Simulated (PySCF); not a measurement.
Gas-phase reaction: 2 Si(OH)₄ + 3 O ⇌ Si₂O(OH)₆ + 2 HO₂

Computed with PySCF and rigid-rotor harmonic-oscillator thermochemistry at 1 bar. † marks an energy on the PBE0/def2-TZVP geometry and frequencies. MP2 and CCSD(T) freeze the core. Open shells (unrestricted): O (multiplicity 3), HO₂ (multiplicity 2); the rest are closed-shell singlets. Spin-orbit splitting is ignored; it lowers the true energy and changes the entropy of O. B3LYP is the form with VWN-RPA correlation. Si₂O(OH)₆: computed as isolated molecules; such fragments, hydroxides, amides, oligomers or adducts are transient or little studied in the gas. MP2 isn't extrapolated to the basis-set limit. CCSD(T) isn't extrapolated to the basis-set limit.

```csv
level,"ΔH°(298 K), kJ"
B3LYP/def2-TZVP†,…
BLYP/def2-TZVP†,…
CCSD(T)/def2-SVP†,-428
MP2/def2-SVP†,-437
PBE/def2-TZVP†,-658
PBE0/def2-SVP†,…
r2SCAN/def2-TZVP†,…
LDA/def2-TZVP†,-874
```

### Question
What belongs in the gaps?

### Answer

- B3LYP/def2-TZVP†, ΔH°(298 K), kJ: -525
- BLYP/def2-TZVP†, ΔH°(298 K), kJ: -600
- PBE0/def2-SVP†, ΔH°(298 K), kJ: -557
- r2SCAN/def2-TZVP†, ΔH°(298 K), kJ: -560
